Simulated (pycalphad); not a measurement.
An equivalent pycalphad script:

```python
from pycalphad import Database, equilibrium, calculate, variables as v
import numpy as np
db = Database('COST507.tdb')
comps = ['ZN', 'CU', 'VA']
phases = ['BCC_B2', 'CUZN_GAMMA', 'FCC_A1', 'HCP_A3', 'HCP_ZN', 'LIQUID']
eq = equilibrium(db, comps, phases, {v.X('CU'): 0.664, v.T: np.arange(1450, 349, -40), v.P: 101325, v.N: 1}, output=['HM', 'SM'])
```

CALPHAD calculation (pycalphad, COST 507 light-alloy database (1999)), 1 atm. No gas phase is included, though pure Zn would boil below 1450 K. The database dates from 1999; later assessments differ in places, in temperatures and in the compounds included. Phase fractions are per mole of atoms. Kinetics are ignored, which matters at the lower temperatures.

Results at three of the temperatures:

```
T = 1210.00 K, P = 101325 Pa, N = 1 mol of atoms
G = -77613 J/mol, H = 28219 J/mol, S = 87.46 J/(mol K)  (SER reference)
chemical potentials (J/mol): Zn -99798, Cu -66386
phase             fraction      x(Zn)      x(Cu)
LIQUID              1.0000     0.3360     0.6640
```

```
T = 1170.00 K, P = 101325 Pa, N = 1 mol of atoms
G = -74252 J/mol, H = 16858 J/mol, S = 77.87 J/(mol K)  (SER reference)
chemical potentials (J/mol): Zn -93449, Cu -64538
phase             fraction      x(Zn)      x(Cu)
FCC_A1              0.5473     0.3202     0.6798
BCC_A2              0.4527     0.3551     0.6449
```

```
T = 770.00 K, P = 101325 Pa, N = 1 mol of atoms
G = -45596 J/mol, H = 4522 J/mol, S = 65.09 J/(mol K)  (SER reference)
chemical potentials (J/mol): Zn -60450, Cu -38079
phase             fraction      x(Zn)      x(Cu)
FCC_A1              1.0000     0.3360     0.6640
```

Changes of the phase set, refined by bisection:

```tsv
T (K)	phases above	phases below
1197.9	LIQUID	FCC_A1 + LIQUID
1175.3	FCC_A1 + LIQUID	BCC_A2 + FCC_A1
1108.8	BCC_A2 + FCC_A1	FCC_A1
453.8	FCC_A1	BCC_B2 + FCC_A1
```

FCC_A1 is fcc; BCC_A2 is bcc; BCC_B2 is ordered bcc (B2). In Cu-Zn the hcp model also describes the ε phase near CuZn₄.
